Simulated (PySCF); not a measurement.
Gas-phase reaction: 2 SiH2(NH2)2 + Cl2 → 2 SiH2ClNH2 + N2H2 + 2 H

Energies from PySCF, thermal terms from the rigid-rotor harmonic-oscillator model, ideal gas at 1 bar. † marks an energy on the PBE0/def2-TZVP geometry and frequencies; other levels use their own. CCSD(T) freezes the core. Open shells (unrestricted): H (multiplicity 2); the rest are closed-shell singlets. B3LYP is the form with VWN-RPA correlation. SiH2(NH2)2, SiH2ClNH2: computed as isolated molecules; such fragments, hydroxides, amides, oligomers or adducts are transient or little studied in the gas. CCSD(T) isn't extrapolated to the basis-set limit.

r2SCAN/def2-TZVP† gives ΔH°(298 K) = 443 kJ.

Q: What do B3LYP/def2-TZVP†, CCSD(T)/def2-TZVPP†, PBE0/def2-TZVP give?

A: B3LYP/def2-TZVP†: 451 kJ; CCSD(T)/def2-TZVPP†: 439 kJ; PBE0/def2-TZVP: 437 kJ. For scale, ΔH°(298 K) is 443 kJ at this level, 447 kJ at ωB97M-V/def2-TZVP†, and runs from 270 to 606 kJ over the 20 levels computed.
